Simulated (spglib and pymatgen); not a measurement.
## Na₈(CuO₂)₅ structure problem

The cell below is in an arbitrary setting: basis, origin, orientation and order of atoms are not standard.

```cif
data_Cu5Na8O10
_chemical_formula_sum 'Cu5 Na8 O10'
_space_group_name_H-M_alt 'P 1'
_space_group_IT_number 1
_cell_length_a 15.01215
_cell_length_b 10.68479
_cell_length_c 10.68479
_cell_angle_alpha 98.775
_cell_angle_beta 31.199
_cell_angle_gamma 69.454
loop_
_space_group_symop_operation_xyz
  'x, y, z'
loop_
_atom_site_label
_atom_site_type_symbol
_atom_site_fract_x
_atom_site_fract_y
_atom_site_fract_z
_atom_site_occupancy
Cu1 Cu 0.55611 0.78845 0.21141 1
Cu2 Cu 0.55611 0.98745 0.41041 1
Cu3 Cu 0.43261 0.47935 0.96651 1
Cu4 Cu 0.50811 0.22745 0.66921 1
Cu5 Cu 0.50811 0.62565 0.06741 1
Na1 Na 0.64891 0.15755 0.85571 1
Na2 Na 0.61901 0.39435 0.11811 1
Na3 Na 0.37551 0.29715 0.48391 1
Na4 Na 0.52611 0.45595 0.52771 1
Na5 Na 0.61901 0.95495 0.67871 1
Na6 Na 0.44781 0.78745 0.62801 1
Na7 Na 0.37551 0.07615 0.26291 1
Na8 Na 0.52611 0.73115 0.80291 1
O1 O 0.81031 0.06245 0.43001 1
O2 O 0.88551 0.81935 0.13891 1
O3 O 0.11771 0.64455 0.21631 1
O4 O 0.81031 0.26045 0.62801 1
O5 O 0.20691 0.98855 0.50851 1
O6 O 0.92021 0.58005 0.89061 1
O7 O 0.11771 0.85935 0.43111 1
O8 O 0.15361 0.21665 0.78721 1
O9 O 0.20691 0.38875 0.90871 1
O10 O 0.88551 0.40115 0.72071 1
```

Task: What is the symmetry of this crystal? Give space group, standard cell and sites.

Result: Monoclinic, point group m, Pearson symbol mS46; the primitive cell holds 23 atoms. Sites, in one of the equivalent choices of origin:

Space group Cm (No. 8); a = 8.1852 Å, b = 13.9104 Å, c = 5.6450 Å, α = γ = 90.00°, β = 111.82°

| atom | site | symmetry | x | y | z |
|---|---|---|---|---|---|
| Na | 4b | 1 | 0.0966 | 0.3624 | 0.6007 |
| Na | 4b | 1 | 0.1541 | 0.1105 | 0.6363 |
| Na | 2a | m | 0.4810 | 0.0000 | 0.9102 |
| Na | 4b | 1 | 0.4226 | 0.2803 | 0.8558 |
| Na | 2a | m | 0.4098 | 0.5000 | 0.8515 |
| Cu | 4b | 1 | 0.2816 | 0.3009 | 0.2487 |
| Cu | 4b | 1 | 0.2722 | 0.0995 | 0.2195 |
| Cu | 2a | m | 0.3043 | 0.5000 | 0.2788 |
| O | 4b | 1 | 0.3207 | 0.2001 | 0.4717 |
| O | 2a | m | 0.3460 | 0.0000 | 0.4744 |
| O | 4b | 1 | 0.2445 | 0.4010 | 0.0207 |
| O | 4b | 1 | 0.2205 | 0.2091 | 0.9935 |
| O | 2a | m | 0.2160 | 0.0000 | 0.9678 |
| O | 4b | 1 | 0.3466 | 0.3926 | 0.5091 |

Coordinates from mp-556538 of the Materials Project (computed, not measured). Worked out with spglib and pymatgen to 0.01 Å.
